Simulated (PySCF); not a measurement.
Gas-phase reaction: GeS + 4 GeH₄ → 5 GeH₃ + SH

Energies from PySCF (xtb for GFN2), thermal terms from the rigid-rotor harmonic-oscillator model, ideal gas at 1 bar. † marks an energy on the PBE0/def2-TZVP geometry and frequencies; other levels use their own. CCSD(T) freezes the core. 6-31G* has spherical d functions here. Open shells (unrestricted): GeH₃ (multiplicity 2), SH (multiplicity 2); the rest are closed-shell singlets. GFN2 has no spin-polarisation term. Spin-orbit splitting is ignored; it lowers the true energy and changes the entropy of SH. B3LYP is the form with VWN-RPA correlation. Ge: all electrons, no relativistic terms. GeH₃: computed as isolated molecules; such fragments, hydroxides, amides, oligomers or adducts are transient or little studied in the gas. CCSD(T) isn't extrapolated to the basis-set limit.

```tsv
level	ΔH°(298 K), kJ
B3LYP/6-31G*	775
CCSD(T)/def2-TZVPP†	792
GFN2-xTB	909
HF/6-31G*	___
HF/def2-TZVP†	___
PBE/def2-TZVP†	___
PBE0/def2-SVP†	766
PBE0/def2-TZVP	___
ωB97X-V/def2-TZVP†	805
```

**Question.** Some entries are withheld; supply them.

**Answer.** 
- HF/6-31G*, ΔH°(298 K), kJ: 548
- HF/def2-TZVP†, ΔH°(298 K), kJ: 541
- PBE/def2-TZVP†, ΔH°(298 K), kJ: 784
- PBE0/def2-TZVP, ΔH°(298 K), kJ: 761
